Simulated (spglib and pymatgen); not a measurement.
Space group Pa-3 (No. 205); a = b = c = 9.3043 Å, α = β = γ = 90.00°

```
atom  site  symmetry       x       y       z
----  ----  --------  ------  ------  ------
Cs      4a      .-3.  0.0000  0.0000  0.0000
Cs      4b      .-3.  0.5000  0.5000  0.5000
N       8c       .3.  0.2759  0.2759  0.2759
O      24d         1  0.2209  0.3885  0.2218
```

Question: List all atoms of the conventional cell.

Answer: 40 atoms, in fractional coordinates:

```tsv
atom	x	y	z
Cs	0.0000	0.0000	0.0000
Cs	0.0000	0.5000	0.5000
Cs	0.5000	0.0000	0.5000
Cs	0.5000	0.5000	0.0000
Cs	0.0000	0.0000	0.5000
Cs	0.0000	0.5000	0.0000
Cs	0.5000	0.0000	0.0000
Cs	0.5000	0.5000	0.5000
N	0.2241	0.7241	0.7759
N	0.2241	0.7759	0.2759
N	0.2759	0.2241	0.7759
N	0.2759	0.2759	0.2759
N	0.7241	0.7241	0.7241
N	0.7241	0.7759	0.2241
N	0.7759	0.2241	0.7241
N	0.7759	0.2759	0.2241
O	0.1115	0.7218	0.2209
O	0.1115	0.7782	0.7209
O	0.2209	0.1115	0.7218
O	0.2209	0.3885	0.2218
O	0.2218	0.2209	0.3885
O	0.2218	0.2791	0.8885
O	0.2782	0.7209	0.3885
O	0.2782	0.7791	0.8885
O	0.2791	0.6115	0.7218
O	0.2791	0.8885	0.2218
O	0.3885	0.2218	0.2209
O	0.3885	0.2782	0.7209
O	0.6115	0.7218	0.2791
O	0.6115	0.7782	0.7791
O	0.7209	0.1115	0.7782
O	0.7209	0.3885	0.2782
O	0.7218	0.2209	0.1115
O	0.7218	0.2791	0.6115
O	0.7782	0.7209	0.1115
O	0.7782	0.7791	0.6115
O	0.7791	0.6115	0.7782
O	0.7791	0.8885	0.2782
O	0.8885	0.2218	0.2791
O	0.8885	0.2782	0.7791
```

The structure is the DFT-relaxed one (GGA, GGA+U or r2SCAN) of Materials Project entry mp-1196533. By spglib and pymatgen, symprec 0.01 Å.
